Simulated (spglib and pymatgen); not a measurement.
Space group Imma (No. 74); a = 5.041 Å, b = 5.062 Å, c = 7.749 Å, α = β = γ = 90.00°

```json
[
 {"atom": "Ho", "site": "4e", "symmetry": "mm2", "x": "0.0000", "y": "0.2500", "z": "0.6280"},
 {"atom": "Co", "site": "4c", "symmetry": ".2/m.", "x": "0.2500", "y": "0.2500", "z": "0.2500"},
 {"atom": "Ru", "site": "4a", "symmetry": "2/m..", "x": "0.0000", "y": "0.0000", "z": "0.0000"}
]
```

The cell is strained by -2 % along [111]; perpendicular directions and fractional coordinates are kept.

**Question.** Give the symmetry of the changed crystal and its independent sites.

**Answer.** Triclinic, point group -1 (order 2, from 8), Pearson symbol aP6. Geometry alone; nothing is said of energy. Sites in one of the equivalent settings:

Space group P-1 (No. 2); a = 5.018 Å, b = 5.039 Å, c = 5.164 Å, α = 118.22°, β = 118.09°, γ = 90.53°

```json
[
 {"atom": "Ho", "site": "2i", "symmetry": "1", "x": "0.6280", "y": "0.3780", "z": "0.2560"},
 {"atom": "Co", "site": "1b", "symmetry": "-1", "x": "0.0000", "y": "0.0000", "z": "0.5000"},
 {"atom": "Co", "site": "1f", "symmetry": "-1", "x": "0.5000", "y": "0.0000", "z": "0.5000"},
 {"atom": "Ru", "site": "1c", "symmetry": "-1", "x": "0.0000", "y": "0.5000", "z": "0.0000"},
 {"atom": "Ru", "site": "1a", "symmetry": "-1", "x": "0.0000", "y": "0.0000", "z": "0.0000"}
]
```

Structure: Materials Project mp-1223854, relaxed with DFT. Analysis: spglib and pymatgen, 0.01 Å.
